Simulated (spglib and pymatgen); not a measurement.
A powder of Ba$_{2}$LaReO$_{6}$ is cubic.

Simulated powder pattern, Co Kα, λ = 1.79026 Å (kinematic, ideal powder, no thermal factors, no anomalous dispersion; the 18 strongest lines at most, above 1 %, up to 2θ = 90°):

```json
[
 {"2θ (°)": "20.56", "I/Imax (%)": "3.1"},
 {"2θ (°)": "23.78", "I/Imax (%)": "3.4"},
 {"2θ (°)": "33.88", "I/Imax (%)": "100"},
 {"2θ (°)": "39.95", "I/Imax (%)": "1.0"},
 {"2θ (°)": "48.67", "I/Imax (%)": "28"},
 {"2θ (°)": "54.86", "I/Imax (%)": "1.3"},
 {"2θ (°)": "60.62", "I/Imax (%)": "40"},
 {"2θ (°)": "71.28", "I/Imax (%)": "18"},
 {"2θ (°)": "81.31", "I/Imax (%)": "19"}
]
```

What lattice and cell parameters give these lines?

With 1/d² = (h² + k² + l²)/a², the values of sin²θ stand in the ratios 3 : 4 : 8 : 11 : 16 : 20 : 24 : 32 : 40. Centring F, a = 8.690 Å, b = 8.690 Å, c = 8.690 Å, α = 90.00°, β = 90.00°, γ = 90.00°. Lines: 20.56° (111), 23.78° (200), 33.88° (220), 39.95° (311), 48.67° (400), 54.86° (420), 60.62° (422), 71.28° (440), 81.31° (620). The structure behind the pattern has space group Fm-3m (No. 225); the lines alone need not fix it.

Coordinates from mp-20958 of the Materials Project (computed, not measured). (spglib and pymatgen; tolerance 0.01 Å.)
